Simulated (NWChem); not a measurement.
System: C3H4ClF; SMILES C/C=C(\F)Cl

Computed with NWChem. Medium grid unless said otherwise, to which SCAN and Minnesota functionals are sensitive. Geometry: optimised at B3LYP/6-31G* (spherical d). Hybrids' shares of exact exchange are those that their runs print; pure functionals count as 0. The functionals differ in more than this share.

```csv
row,share of exact exchange,orbital gap (eV)
PBE/def2-SVP,0.00,5.29
r2SCAN/def2-SVP,0.00,5.73
TPSSh/def2-SVP,0.10,6.39
B3LYP/def2-SVP,0.20,7.08
PBE0/def2-SVP,0.25,7.55
Hartree-Fock/def2-SVP,1.00,withheld
```

Fit a straight line of the last column on the one before it, predict the withheld value, and compare with the run.


1. Means of the 5 shown rows: x = 0.110, y = 6.408. Slope Σ(x − x̄)(y − ȳ)/Σ(x − x̄)² = 0.4181/0.05200 = 8.040; intercept 5.524.
2. The shown rows scatter about the line by 0.144 (root mean square); the largest residual is -0.23, at PBE/def2-SVP.
3. At x = 1.00 (Hartree-Fock/def2-SVP; beyond the shown range) the line gives 13.56.
4. The run gives 14.38, +0.82 from the line, 5.7 times the scatter.
